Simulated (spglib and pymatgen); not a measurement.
Space group Pbam (No. 55); a = 9.159 Å, b = 11.530 Å, c = 3.657 Å, α = β = γ = 90.00°

```tsv
atom	site	symmetry	x	y	z
Y	4g	..m	0.3222	0.4138	0.0000
Y	4g	..m	0.4441	0.1264	0.0000
B	4h	..m	0.0537	0.0674	0.5000
B	4h	..m	0.2469	0.0801	0.5000
B	4h	..m	0.2903	0.2329	0.5000
B	4h	..m	0.1321	0.3140	0.5000
B	4h	..m	0.4837	0.2869	0.5000
B	4h	..m	0.1117	0.4690	0.5000
Os	4g	..m	0.1373	0.1785	0.0000
```

**Question.** Expand the sites to the full conventional cell.

**Answer.** 36 atoms, in fractional coordinates:

| atom | x | y | z |
|---|---|---|---|
| Y | 0.1778 | 0.9138 | 0.0000 |
| Y | 0.3222 | 0.4138 | 0.0000 |
| Y | 0.6778 | 0.5862 | 0.0000 |
| Y | 0.8222 | 0.0862 | 0.0000 |
| Y | 0.0559 | 0.6264 | 0.0000 |
| Y | 0.4441 | 0.1264 | 0.0000 |
| Y | 0.5559 | 0.8736 | 0.0000 |
| Y | 0.9441 | 0.3736 | 0.0000 |
| B | 0.0537 | 0.0674 | 0.5000 |
| B | 0.4463 | 0.5674 | 0.5000 |
| B | 0.5537 | 0.4326 | 0.5000 |
| B | 0.9463 | 0.9326 | 0.5000 |
| B | 0.2469 | 0.0801 | 0.5000 |
| B | 0.2531 | 0.5801 | 0.5000 |
| B | 0.7469 | 0.4199 | 0.5000 |
| B | 0.7531 | 0.9199 | 0.5000 |
| B | 0.2097 | 0.7329 | 0.5000 |
| B | 0.2903 | 0.2329 | 0.5000 |
| B | 0.7097 | 0.7671 | 0.5000 |
| B | 0.7903 | 0.2671 | 0.5000 |
| B | 0.1321 | 0.3140 | 0.5000 |
| B | 0.3679 | 0.8140 | 0.5000 |
| B | 0.6321 | 0.1860 | 0.5000 |
| B | 0.8679 | 0.6860 | 0.5000 |
| B | 0.0163 | 0.7869 | 0.5000 |
| B | 0.4837 | 0.2869 | 0.5000 |
| B | 0.5163 | 0.7131 | 0.5000 |
| B | 0.9837 | 0.2131 | 0.5000 |
| B | 0.1117 | 0.4690 | 0.5000 |
| B | 0.3883 | 0.9690 | 0.5000 |
| B | 0.6117 | 0.0310 | 0.5000 |
| B | 0.8883 | 0.5310 | 0.5000 |
| Os | 0.1373 | 0.1785 | 0.0000 |
| Os | 0.3627 | 0.6785 | 0.0000 |
| Os | 0.6373 | 0.3215 | 0.0000 |
| Os | 0.8627 | 0.8215 | 0.0000 |

The structure is the DFT-relaxed one (GGA, GGA+U or r2SCAN) of Materials Project entry mp-1201886. Worked out with spglib and pymatgen to 0.01 Å.
